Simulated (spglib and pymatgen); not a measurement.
# BaSrBi3 in Pnna

```cif
data_Ba4Bi12Sr4
_chemical_formula_sum 'Ba4 Sr4 Bi12'
_space_group_name_H-M_alt 'Pnna'
_space_group_IT_number 52
_space_group_name_Hall '-P 2a 2bc'
_cell_length_a 15.74092
_cell_length_b 7.01214
_cell_length_c 6.84804
_cell_angle_alpha 90.000
_cell_angle_beta 90.000
_cell_angle_gamma 90.000
loop_
_atom_site_label
_atom_site_type_symbol
_atom_site_symmetry_multiplicity
_atom_site_Wyckoff_symbol
_atom_site_fract_x
_atom_site_fract_y
_atom_site_fract_z
_atom_site_occupancy
Ba1 Ba 4 c 0.25000 0.00000 0.04873 1
Sr1 Sr 4 d 0.99929 0.25000 0.25000 1
Bi1 Bi 4 d 0.43604 0.25000 0.25000 1
Bi2 Bi 8 e 0.15226 0.05213 0.56599 1
```

How many optical modes are there at Γ, of which symmetry, and which show in IR and Raman spectra?

Point group mmm, 20 atoms in the primitive cell, 60 modes. Γ = 6Ag + 8B1g + 9B2g + 7B3g + 6Au + 8B1u + 9B2u + 7B3u. Acoustic: B1u + B2u + B3u. IR active: 7B1u + 8B2u + 6B3u. Raman active: 6Ag + 8B1g + 9B2g + 7B3g. Silent: 6Au. (Labels as in phonopy's character tables, standard setting.)

The structure is the DFT-relaxed one (GGA, GGA+U or r2SCAN) of Materials Project entry mp-1214332. (spglib and pymatgen; tolerance 0.01 Å.)
